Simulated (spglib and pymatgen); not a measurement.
## Lu$_{2}$(Al$_{3}$Ir)$_{3}$: one structure

```xyz
28
Lattice="6.4497 -3.7618 0.0000 6.4497 3.7618 0.0000 0.0000 0.0000 9.3429" Properties=species:S:1:pos:R:3 pbc="T T T"
Lu     8.5295     2.5109     2.3357
Lu     4.3698    -2.5109     7.0072
Lu     8.5295    -2.5109     7.0072
Lu     4.3698     2.5109     2.3357
Al     6.4497    -2.7853     2.3357
Al     6.4497     2.7853     7.0072
Al     4.2928    -2.4947     0.7012
Al     8.6066     2.4947     8.6417
Al     8.6066     2.4947     5.3726
Al     4.2928    -2.4947     3.9703
Al     4.2928     2.4947     8.6417
Al     8.6066    -2.4947     0.7012
Al     8.6066    -2.4947     3.9703
Al     4.2928     2.4947     5.3726
Al     6.4497    -1.2537     5.1696
Al     6.4497     1.2537     4.1733
Al     6.4497     1.2537     0.4982
Al     6.4497    -1.2537     8.8447
Al     5.0974    -0.4179     2.3357
Al     7.8019     0.4179     7.0072
Al     5.0974     0.4179     7.0072
Al     7.8019    -0.4179     2.3357
Ir     8.6752     0.0000     0.0000
Ir     4.2241     0.0000     0.0000
Ir     4.2241     0.0000     4.6715
Ir     8.6752     0.0000     4.6715
Ir     0.0000     0.0000     0.0000
Ir     0.0000     0.0000     4.6715
```

### Question
Reduce this cell to its standard setting and name the space group.

### Answer
Orthorhombic, point group mmm, Pearson symbol oS56; the primitive cell holds 28 atoms. Sites, in one of the equivalent choices of origin:

Space group Cmcm (No. 63); a = 12.899 Å, b = 7.524 Å, c = 9.343 Å, α = β = γ = 90.00°

```json
[
 {"atom": "Lu", "site": "8g", "symmetry": "..m", "x": "0.3388", "y": "0.3337", "z": "0.2500"},
 {"atom": "Al", "site": "4c", "symmetry": "m2m", "x": "0.0000", "y": "0.1298", "z": "0.2500"},
 {"atom": "Al", "site": "16h", "symmetry": "1", "x": "0.1672", "y": "0.1684", "z": "0.0750"},
 {"atom": "Al", "site": "8f", "symmetry": "m..", "x": "0.0000", "y": "0.6666", "z": "0.0533"},
 {"atom": "Al", "site": "8g", "symmetry": "..m", "x": "0.1048", "y": "0.4445", "z": "0.2500"},
 {"atom": "Ir", "site": "8e", "symmetry": "2..", "x": "0.3275", "y": "0.0000", "z": "0.0000"},
 {"atom": "Ir", "site": "4a", "symmetry": "2/m..", "x": "0.0000", "y": "0.0000", "z": "0.0000"}
]
```

The structure is the DFT-relaxed one (GGA, GGA+U or r2SCAN) of Materials Project entry mp-1210911. Analysis: spglib and pymatgen, 0.01 Å.
